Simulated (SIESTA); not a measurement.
A self-consistent single point of the (001) slab of Cd (cut from a parent of space group no. 194; 4 atoms in the cell) with SIESTA.

Method: GGA PBE, numerical atomic orbitals DZP, PseudoDojo PBE standard norm-conserving potentials (rewritten from UPF to PSML) (SIESTA).

```
CELL_PARAMETERS angstrom
      2.97106     0.00000     0.00000
     -1.48553     2.57301     0.00000
      0.00000     0.00000    22.40472
ATOMIC_POSITIONS crystal
  Cd 0.66667 0.33333 0.43748
  Cd 0.33333 0.66667 0.31243
  Cd 0.66667 0.33333 0.68757
  Cd 0.33333 0.66667 0.56252
```

Reference input (self-consistent single point, DFT, GGA PBE, numerical atomic orbitals DZP, PseudoDojo PBE standard norm-conserving potentials (rewritten from UPF to PSML)): XC.functional = GGA; XC.authors = PBE; potentials = PseudoDojo PBE standard; PAO.BasisSize = DZP; PAO.EnergyShift = 0.01 Ry; MeshCutoff = 400 Ry; kgrid.MonkhorstPack = 8 8 1; OccupationFunction = MP; OccupationMPOrder = 0; ElectronicTemperature = 100 meV; MaxSCFIterations = 150; SCF.Mixer.Method = Pulay. This run's input differs from it in these lines:

```diff
@@ -29,4 +29,4 @@
 %block kgrid.MonkhorstPack
-    8   0   0  0.0
-    0   8   0  0.0
+   11   0   0  0.0
+    0  11   0  0.0
     0   0   1  0.0
```

Log, with long lists cut:

```
        iscf     Eharris(eV)        E_KS(eV)     FreeEng(eV)     dDmax    Ef(eV) dHmax(eV)
   scf:    1   -19048.741098   -19069.999202   -19070.006569  0.569159 -1.039572 15.542506
   scf:    2   -19075.712239   -19075.107939   -19075.121054  0.268479 -2.391745  6.654755
   scf:    3   -19074.367569   -19076.498761   -19076.502726  0.286771 -1.771101  8.524177
   scf:    4   -19078.075831   -19077.619131   -19077.621631  0.109151 -2.404468  1.013935
   scf:    5   -19077.637851   -19077.633937   -19077.636547  0.014627 -2.497181  0.106564
   [... 3 lines left out ...]
   scf:    9   -19077.634423   -19077.634432   -19077.637063  0.000612 -2.580441  0.013682
   scf:   10   -19077.634433   -19077.634434   -19077.637065  0.000132 -2.581403  0.000703
   scf:   11   -19077.634434   -19077.634434   -19077.637065  0.000028 -2.581352  0.000114
   scf:   12   -19077.634434   -19077.634434   -19077.637065  0.000008 -2.581356  0.000023
SCF Convergence by DM+H criterion
max |DM_out - DM_in|         :     0.0000083812
max |H_out - H_in|      (eV) :     0.0000228591
SCF cycle converged after 12 iterations

Using DM_out to compute the final energy and forces

siesta: E_KS(eV) =           -19077.6344

siesta: E_KS - E_eggbox =    -19077.6344

siesta: Atomic forces (eV/Ang):
     1    0.000010   -0.000005    0.101542
     2   -0.000004    0.000002    0.330834
     3    0.000004   -0.000002   -0.330834
     4   -0.000010    0.000005   -0.101542
   Tot    0.000000   -0.000000   -0.000000
   Max    0.330834
   Res    0.141281    sqrt( Sum f_i^2 / 3N )
   Max    0.330834    constrained

Stress tensor Voigt[x,y,z,yz,xz,xy] (kbar):       24.83       24.87       28.71        0.00       -0.00        0.04
(Free)E + p*V (eV/cell)   -19080.4308
   [... lines left out ...]
siesta: FreeEng =    -19077.637065
   [... lines left out ...]

siesta: Cell volume =        171.274585 Ang**3

siesta: Pressure (static):
siesta:                Solid            Molecule  Units
siesta:          -0.00017766         -0.00011269  Ry/Bohr**3
siesta:          -0.01631164         -0.01034654  eV/Ang**3
siesta:         -26.13412592        -16.57699235  kBar

siesta: Electric dipole (a.u.)  =    0.000000    0.000000    0.000000
siesta: Electric dipole (Debye) =    0.000000    0.000000    0.000000
```

The run converged in 12 iterations. Against the reference run the free energy goes down by 23.8 meV/atom and the largest force goes from 0.381 to 0.331 eV/Å.

The starting cell has typed, rounded lattice constants, without a prior relaxation at this level. The slab is cut from that crystal, and its faces are unrelaxed. Its lattice was rescaled by up to half a per cent. Values carry the incompleteness of an atom-centred basis.
